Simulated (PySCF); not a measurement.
Gas-phase reaction: TiCl4.H2O + 3 H2O ⇌ Ti(OH)4 + 4 HCl

Energies from PySCF, thermal terms from the rigid-rotor harmonic-oscillator model, ideal gas at 1 bar. † marks an energy on the PBE0/def2-TZVP geometry and frequencies. All species are closed-shell singlets. Adducts (TiCl4.H2O) have no counterpoise correction, and HF, PBE, BLYP, B3LYP and PBE0 lack dispersion. TiCl4.H2O, Ti(OH)4: computed as isolated molecules; such fragments, hydroxides, amides, oligomers or adducts are transient or little studied in the gas.

ωB97X-V/def2-TZVP† gives ΔH°(298 K) = 68 kJ.

### Question
What do PBE/def2-TZVP†, ωB97M-V/def2-TZVP†, r2SCAN/def2-TZVP† give?

### Answer
PBE/def2-TZVP†: 86 kJ; ωB97M-V/def2-TZVP†: 84 kJ; r2SCAN/def2-TZVP†: 101 kJ. For scale, ΔH°(298 K) is 68 kJ at this level, 84 kJ at ωB97M-V/def2-TZVP†, and runs from -1 to 232 kJ over the 19 levels computed.
